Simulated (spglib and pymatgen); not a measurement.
## Er3Cu3Sb4 in I-43d

Space group I-43d (No. 220); a = b = c = 9.4913 Å, α = β = γ = 90.00°

```
atom  site  symmetry       x       y       z
----  ----  --------  ------  ------  ------
Er     12b      -4..  0.1250  0.5000  0.2500
Cu     12a      -4..  0.0000  0.2500  0.3750
Sb     16c       .3.  0.1712  0.1712  0.1712
```

**Question.** Decompose the zone-centre vibrations into irreducible representations and say which are IR or Raman active.

**Answer.** Point group -43m, 20 atoms in the primitive cell, 60 modes. Γ = A1 + 3A2 + 4E + 7T1 + 9T2. Acoustic: T2. IR active: 8T2. Raman active: A1 + 4E + 8T2. Silent: 3A2 + 7T1. (Labels as in phonopy's character tables, standard setting.)

Structure: Materials Project mp-1105955, relaxed with DFT. (spglib and pymatgen; tolerance 0.01 Å.)
